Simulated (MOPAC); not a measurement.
MOPAC input (AM1):

```
AM1 FORCE THERMO(298,298) PRECISE LET UHF MS=0.5 GEO-OK AUX(PRECISION=9) THREADS=1
C4H10N

C    -0.49863420 1    1.39846448 1   -0.51792240 1
C    -0.37907891 1   -0.10333568 1   -0.38475836 1
C    -1.66713477 1   -0.69714187 1    0.14548302 1
C     0.77344128 1   -0.48026913 1    0.56133657 1
N     2.06125276 1   -0.18670945 1    0.04561738 1
H     0.43101588 1    1.82881868 1   -0.96166906 1
H    -0.66832694 1    1.87053952 1    0.47991732 1
H    -1.35957692 1    1.65799593 1   -1.18062132 1
H    -0.17407159 1   -0.54006779 1   -1.40249127 1
H    -1.59556437 1   -1.81024894 1    0.19692231 1
H    -2.51793516 1   -0.42805644 1   -0.52588391 1
H    -1.88953997 1   -0.30867127 1    1.16857774 1
H     0.71195162 1   -1.59542450 1    0.75808164 1
H     0.59013182 1    0.03057544 1    1.55394920 1
H     2.74633586 1   -0.28557939 1    0.76507228 1
```

From the output:

```
     H   15   0.070159   0.069258   6.565313

          HEAT OF FORMATION =      13.269830 KCALS/MOLE

          ZERO POINT ENERGY      85.098 KCAL/MOL

           NORMAL COORDINATE ANALYSIS (Total motion = 1 Angstrom)

   Root No.       1         2         3         4         5         6         7         8

                 1 A       2 A       3 A       4 A       5 A       6 A       7 A       8 A

                  90.8     141.1     164.3     186.5     303.9     393.3     444.8     546.3

           1   -0.0145    0.0022    0.0044   -0.0028    0.0276   -0.0233    0.0266    0.0064
           2    0.0293    0.0025   -0.0083   -0.0006   -0.0402   -0.0477    0.0032    0.0114
           3   -0.0011    0.0135    0.0132    0.0035   -0.0333   -0.0110   -0.0284    0.0013
           4   -0.0145    0.0019    0.0042   -0.0029    0.0282   -0.0238    0.0278    0.0074
           5   -0.0048    0.0005    0.0010   -0.0015    0.0139    0.0135   -0.0119   -0.0548
           6   -0.0097    0.0022    0.0028   -0.0002   -0.0205    0.0198    0.0569    0.0123
           7    0.0183    0.0017   -0.0023    0.0097    0.0015    0.0518   -0.0107   -0.0244
           8   -0.0174    0.0012    0.0038   -0.0067    0.0199   -0.0164    0.0058   -0.0563
           9    0.0151   -0.0068   -0.0116    0.0109    0.0363   -0.0260   -0.0087   -0.0198
          10   -0.0440    0.0042    0.0036   -0.0136   -0.0087   -0.0123   -0.0292    0.0307
          11    0.0043   -0.0039    0.0004    0.0065    0.0078    0.0284   -0.0020    0.0383
          12   -0.0287    0.0068    0.0028   -0.0103   -0.0327    0.0166    0.0245   -0.0271
          13    0.0574   -0.0480   -0.0078    0.0084   -0.0411   -0.0018   -0.0013   -0.0133
          14   -0.0120    0.0032    0.0024    0.0031    0.0111    0.0311   -0.0066    0.0560
          15    0.0245   -0.0249   -0.0063   -0.0040    0.0451    0.0089   -0.0184    0.0376
          16   -0.0362    0.0005    0.0088    0.0041    0.0652    0.0327    0.0077   -0.0719
          17    0.0331    0.0014   -0.0138    0.0066   -0.0560   -0.0720    0.0091    0.0434
          18   -0.0803   -0.0186   -0.0591    0.1905   -0.0540   -0.0381   -0.0637    0.0027
          19   -0.0096   -0.0031   -0.0038   -0.0072    0.0206   -0.0297    0.1088    0.0518
          20    0.1104    0.0335    0.0580   -0.1703   -0.0417   -0.0577    0.0093    0.0398
          21    0.0384    0.0318    0.0509   -0.0818   -0.0313   -0.0131   -0.0626   -0.0048
          22    0.0031    0.0101    0.0074   -0.0046   -0.0067   -0.0759   -0.0365    0.0419
          23   -0.0304   -0.0254   -0.0749    0.1558   -0.0711   -0.0865    0.0109    0.0485
          24    0.0452    0.0351    0.0579   -0.0988   -0.0290   -0.0104   -0.0630   -0.0060
          25   -0.0212    0.0063    0.0117   -0.0027    0.0401   -0.0334    0.0231    0.0038
          26   -0.0291    0.0056    0.0080   -0.0096    0.0010    0.0215    0.0056   -0.0862
          27   -0.0204    0.0032    0.0036   -0.0046   -0.0304    0.0280    0.0599   -0.0075
          28    0.0170    0.0008   -0.0112    0.0060    0.0002    0.0554   -0.0107   -0.0242
          29   -0.0441    0.0031    0.0090   -0.0186    0.0380   -0.0990    0.0531   -0.0201
          30    0.0445    0.0135    0.1859    0.0964    0.0645   -0.0593   -0.0337   -0.0408
          31    0.0085   -0.0146   -0.1607   -0.0507   -0.0306    0.1216   -0.0179   -0.0304
          32   -0.0152    0.0130    0.0719    0.0171   -0.0225    0.0399    0.0382   -0.0270
          33    0.0094   -0.0216   -0.1251   -0.0309    0.0500   -0.0330   -0.0331   -0.0424
          34    0.0554    0.0181    0.1613    0.0866    0.0142    0.0705   -0.0526   -0.0578
          35   -0.0028   -0.0117   -0.0681   -0.0228    0.0518   -0.0231   -0.0565   -0.1107
          36    0.0111   -0.0199   -0.1090   -0.0244    0.0513   -0.0362   -0.0327   -0.0434
          37   -0.0593   -0.0087    0.0062   -0.0183   -0.0145   -0.0133   -0.0413    0.0278
          38    0.0833    0.0506   -0.0123    0.0296    0.0090    0.0372    0.0392    0.0439
          39   -0.1112   -0.0257    0.0143   -0.0352   -0.0974    0.0153   -0.0726   -0.0380
          40   -0.1423   -0.0394    0.0168   -0.0426   -0.0594   -0.0165   -0.1286    0.0241
          41   -0.0514   -0.0461    0.0124   -0.0053   -0.0286    0.0351    0.0032    0.0451
          42   -0.0119    0.0008    0.0030   -0.0033   -0.0278    0.0213    0.0693   -0.0188
          43    0.0396    0.5781   -0.0481    0.0273   -0.0366    0.0042   -0.0078   -0.0196
          44   -0.0231   -0.0740    0.0118    0.0008   -0.0515    0.0354    0.0374   -0.0226
          45    0.0252    0.1592   -0.0202    0.0015    0.0747    0.0086   -0.0403    0.0732

   Root No.       9        10        11        12        13        14        15        16

                 9 A      10 A      11 A      12 A      13 A      14 A      15 A      16 A

                 860.5     954.5     989.0    1023.7    1041.9    1113.3    1181.6    1229.3

           1   -0.0223    0.0305    0.0042    0.0263    0.0389    0.0149    0.0170   -0.0347
           2    0.0007   -0.0036   -0.0215   -0.0142    0.0451   -0.0062   -0.0012    0.0138
           3   -0.0053   -0.0204    0.0176   -0.0290    0.0099    0.0092   -0.0096   -0.0318
           4   -0.0024    0.0040   -0.0085   -0.0068   -0.0109   -0.0132   -0.0126    0.0202
           5    0.0016   -0.0075   -0.0047    0.0001    0.0211    0.0040   -0.0118   -0.0054
           6   -0.0111   -0.0312    0.0020   -0.0013    0.0020   -0.0228    0.0362    0.0284
           7   -0.0011   -0.0059   -0.0219   -0.0239   -0.0472    0.0073    0.0047   -0.0040
           8    0.0006   -0.0247    0.0150    0.0155   -0.0329   -0.0028    0.0132   -0.0134
           9   -0.0026   -0.0268   -0.0140    0.0277   -0.0012    0.0108   -0.0170    0.0040
          10    0.0728   -0.0329    0.0073   -0.0103    0.0096   -0.0009    0.0017   -0.0004
          11   -0.0105    0.0087   -0.0014    0.0022   -0.0025    0.0030   -0.0015   -0.0011
          12    0.0292    0.0472   -0.0019    0.0009   -0.0036    0.0181   -0.0254   -0.0050
          13   -0.0169    0.0014   -0.0008    0.0009   -0.0021   -0.0094   -0.0016   -0.0010
          14   -0.0010    0.0154   -0.0003   -0.0040   -0.0013   -0.0010   -0.0045   -0.0011
          15   -0.0083    0.0069   -0.0010    0.0007   -0.0026    0.0001   -0.0111   -0.0039
          16   -0.0232    0.0205   -0.1403   -0.0385    0.2658   -0.0130    0.0198    0.0051
          17    0.0037    0.0029    0.0378    0.0167   -0.0536    0.0036   -0.0024    0.0013
          18    0.0321    0.0264   -0.0317    0.0420   -0.0140   -0.0181    0.0229    0.0192
          19   -0.0938   -0.0466    0.1661   -0.0754   -0.0098    0.0782   -0.0299   -0.1757
          20    0.0031    0.0069    0.0404    0.0208   -0.0473    0.0041    0.0010   -0.0032
          21    0.0311    0.0213   -0.0304    0.0377   -0.0153   -0.0182    0.0160    0.0286
          22    0.0459    0.1358   -0.0116    0.2084   -0.1288   -0.0108    0.0644    0.0282
          23    0.0017    0.0061    0.0460    0.0215   -0.0555    0.0077   -0.0048   -0.0064
          24    0.0278    0.0250   -0.0336    0.0398   -0.0066   -0.0133    0.0198    0.0126
          25   -0.0651   -0.0056    0.0953   -0.0394   -0.0049    0.0392   -0.1250    0.3626
          26    0.0343    0.0428    0.0610   -0.0242    0.0136   -0.0604    0.0322    0.1428
          27    0.0322    0.0095   -0.0021   -0.0005    0.0013   -0.0729    0.0990   -0.0266
          28   -0.0005   -0.0092   -0.0157   -0.0146   -0.0385    0.0067    0.0017   -0.0005
          29   -0.0191   -0.0172   -0.1608   -0.1321   -0.2115    0.0393    0.0208   -0.0227
          30    0.0066    0.0419    0.0269   -0.0415   -0.0001   -0.0189    0.0265    0.0118
          31    0.0055   -0.0644    0.0497    0.1061    0.0392    0.0067   -0.0120    0.0156
          32   -0.0109   -0.1581   -0.0038    0.1880    0.0118    0.0319   -0.0449   -0.0130
          33    0.0081    0.0396    0.0290   -0.0369    0.0066   -0.0148    0.0181    0.0130
          34    0.0149    0.0272    0.0988    0.0094    0.0357   -0.0321    0.0240    0.0081
          35    0.0252    0.0918    0.1357   -0.0724    0.0093   -0.0681    0.0830   -0.0209
          36    0.0079    0.0368    0.0264   -0.0393   -0.0022   -0.0193    0.0243   -0.0015
          37    0.0253   -0.0259    0.0030   -0.0053    0.0024   -0.0286   -0.0223   -0.0095
          38    0.1283    0.0078    0.0142   -0.0229    0.0245    0.1983    0.1642    0.0843
          39   -0.2012    0.0554   -0.0133    0.0118   -0.0062    0.1215    0.1038    0.0647
          40   -0.1714   -0.0254   -0.0043    0.0029   -0.0080    0.0069    0.0242    0.0211
          41   -0.0923    0.0271   -0.0088    0.0093   -0.0323   -0.1914   -0.0176   -0.0316
          42    0.0826    0.0469   -0.0011   -0.0002   -0.0113   -0.0907   -0.0383   -0.0269
          43   -0.0618    0.0258   -0.0057    0.0095   -0.0106   -0.0196   -0.0499   -0.0165
          44    0.0282    0.0988   -0.0061    0.0096   -0.0076    0.0739   -0.1534   -0.0416
          45   -0.0332   -0.0264    0.0004   -0.0037   -0.0018   -0.0383    0.0499    0.0120

   Root No.      17        18        19        20        21        22        23        24

                17 A      18 A      19 A      20 A      21 A      22 A      23 A      24 A

                1234.5    1277.2    1322.0    1359.3    1373.7    1391.7    1394.3    1395.4

           1    0.0119    0.0123   -0.0046    0.0080   -0.0069   -0.0048   -0.0053   -0.0012
           2   -0.0141   -0.0024    0.0042   -0.0202   -0.0017   -0.0160   -0.0001   -0.0198
           3    0.0075    0.0073    0.0006   -0.0132    0.0017   -0.0175    0.0127    0.0032
           4   -0.0124   -0.0215    0.0093   -0.0229    0.0259    0.0023    0.0189    0.0029
           5    0.0401    0.0088   -0.0142    0.0871   -0.0071   -0.0028    0.0135   -0.0043
           6   -0.0119   -0.0353    0.0004    0.0525   -0.0013   -0.0025   -0.0015   -0.0041
           7    0.0029    0.0054   -0.0011    0.0007   -0.0069   -0.0094   -0.0286   -0.0002
           8   -0.0408   -0.0078    0.0036   -0.0315   -0.0029    0.0027    0.0068    0.0025
           9    0.0200    0.0116    0.0007   -0.0185   -0.0014    0.0159   -0.0009   -0.0189
          10   -0.0013    0.0071   -0.0125    0.0164    0.0190   -0.0027   -0.0043   -0.0033
          11   -0.0062    0.0049    0.0033    0.0290    0.0352   -0.0028    0.0018   -0.0069
          12   -0.0126    0.0114    0.0018   -0.0128   -0.0463    0.0038    0.0056    0.0044
          13    0.0037   -0.0026   -0.0107   -0.0053   -0.0140    0.0009    0.0012    0.0012
          14    0.0088   -0.0227   -0.0344   -0.0406   -0.0439    0.0036   -0.0003    0.0069
          15   -0.0060   -0.0033    0.0174    0.0011    0.0222   -0.0015   -0.0037   -0.0009
          16   -0.0461    0.0076    0.0078   -0.0363   -0.0186    0.0709   -0.0282    0.0788
          17    0.0132   -0.0014   -0.0016    0.0077    0.0050   -0.0240    0.0024   -0.0394
          18   -0.0021   -0.0184    0.0040    0.0319    0.0101    0.1875   -0.1169   -0.0143
          19    0.0768    0.0515   -0.0063    0.0149   -0.0305    0.0451   -0.0386   -0.0409
          20    0.0314    0.0050   -0.0088    0.0573    0.0213    0.2094   -0.0705    0.1414
          21   -0.0020   -0.0119   -0.0030    0.0235    0.0236    0.0841   -0.0153    0.0952
          22    0.0341   -0.0066   -0.0123    0.0962   -0.0502   -0.0752    0.0313   -0.0406
          23    0.0274    0.0136   -0.0136    0.0404    0.0084    0.0139    0.0481    0.1432
          24   -0.0060   -0.0134    0.0073   -0.0010   -0.0230   -0.0518   -0.0108   -0.1143
          25   -0.0400    0.0636   -0.0320    0.0383   -0.0577   -0.0031   -0.0364   -0.0078
          26    0.3016    0.0171    0.0550   -0.1624    0.0637   -0.0019   -0.0231   -0.0106
          27    0.1495   -0.0590    0.0536   -0.1084    0.0658    0.0002   -0.0002   -0.0036
          28    0.0009    0.0043   -0.0002   -0.0037   -0.0035    0.0038   -0.0123   -0.0090
          29    0.0211    0.0232   -0.0048   -0.0228   -0.0065    0.0408    0.0687    0.0086
          30   -0.0038   -0.0166    0.0018    0.0239    0.0102   -0.1584   -0.0107    0.1949
          31   -0.0292   -0.0028    0.0112   -0.0715    0.0307   -0.0349    0.1349    0.1254
          32   -0.0225    0.0209    0.0118   -0.1148    0.0009   -0.0413   -0.1286    0.0275
```
